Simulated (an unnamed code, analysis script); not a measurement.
## EuZn2Sb2: E(q) by the generalised Bloch theorem

It takes space group P-3m1 (No. 164, trigonal). The conventional cell has a = 4.511 Å, b = 4.511 Å, c = 7.523 Å, α = 90.00°, β = 90.00°, γ = 120.00°. Nearest to Eu lie 6 Sb at 3.29 Å. Zn has 4 Sb at 2.70 to 2.79 Å nearest. Nearest to Sb lie 4 Zn at 2.70 to 2.79 Å and 3 Eu at 3.29 Å. Farther neighbours are not listed.

| Property | Result |
| --- | --- |
| method | PBEsol with U = 6 eV on Eu f (ortho-atomic projectors), PAW set soft_1 (files made for PBE); spin spirals by the generalised Bloch theorem, no spin–orbit coupling (and 2 further levels or steps) |
| program | unnamed code and analysis script 1 |
| settings of one run | cutoff 420 eV, 12×12×4 k-mesh, Fermi-Dirac occupations, smearing width 0.05 eV, cone angle 90 °, wavevectors 10, starting moments 6.94 0 0 0 0 μB |
| notes | The program’s warnings: filled band counts differ across k points and symmetry auto disabled. No spin model is given, since a fit of a few shells misses single points by over 4 % of their range. Points of the path without a result: 1. They can lie above or below those tabled. |
| lowest point with a result | q = (0, 0, 0.5), -1.47 meV a magnetic atom from q = 0 |
| highest point with a result | 2.28 meV a magnetic atom |

The lowest point, q = (0, 0, 0.5), gains only 1.5 meV a magnetic atom, so little that mesh and basis steps could decide it. The moments change by at most 1 % from their size at q = 0, so they are nearly rigid.

Wall times in the study that this comes from, which may hold more runs than are used here (unnamed code, EuZn2Sb2, 5 atoms, cutoff 420 eV), on shared hosts:

| run | level | k-mesh | hardware | runs | wall time |
| --- | --- | --- | --- | --- | --- |
| SCF | PBEsol+U, spin-polarised | 8×8×4 | 2 threads of Arm Neoverse V1 | 1 | 42 s |
| SCF, from a saved state | PBEsol+U, spin-polarised | 10×10×5 | 4 threads of Arm Neoverse V1 | 1 | 10 s |
| SCF, from a saved state | PBEsol+U, spin spiral | 12×12×4 | 4 threads of Arm Neoverse V1 | 9 | 10 to 17 min each |
| SCF, from a saved state (stopped at its time limit) | PBEsol+U, spin spiral | 12×12×4 | 4 threads of Arm Neoverse V1 | 1 | 15 min |

Each time is that of one step. Some steps read the files of earlier runs, which need not all be listed here.

[Hosts, paths, dates, database ids (printed as entryN), source tags and the programs' standing remarks are cut or masked in the printed files.]
